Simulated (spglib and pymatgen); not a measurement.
```yaml
crystal:
  lattice:
    - [-2.04059, 2.04059, 5.47894]
    - [2.04059, -2.04059, 5.47894]
    - [2.04059, 2.04059, -5.47894]
  atoms:
    - { symbol: La, position: [0.00000, 0.00000, 0.00000] }
    - { symbol: Fe, position: [0.75000, 0.25000, 0.50000] }
    - { symbol: Fe, position: [0.25000, 0.75000, 0.50000] }
    - { symbol: Ge, position: [0.62101, 0.62101, 0.00000] }
    - { symbol: Ge, position: [0.37899, 0.37899, 0.00000] }
```

Q: What is the symmetry of this crystal? Give space group, standard cell and sites.

A: Tetragonal, point group 4/mmm, Pearson symbol tI10; the primitive cell holds 5 atoms. Sites, in one of the equivalent choices of origin:

Space group I4/mmm (No. 139); a = 4.0812 Å, b = 4.0812 Å, c = 10.9579 Å, α = 90.00°, β = 90.00°, γ = 90.00°

| atom | site | symmetry | x | y | z |
|---|---|---|---|---|---|
| La | 2a | 4/mmm | 0.0000 | 0.0000 | 0.0000 |
| Fe | 4d | -4m2 | 0.0000 | 0.5000 | 0.2500 |
| Ge | 4e | 4mm | 0.0000 | 0.0000 | 0.3790 |

The structure is the DFT-relaxed one (GGA, GGA+U or r2SCAN) of Materials Project entry mp-20527. Worked out with spglib and pymatgen to 0.01 Å.
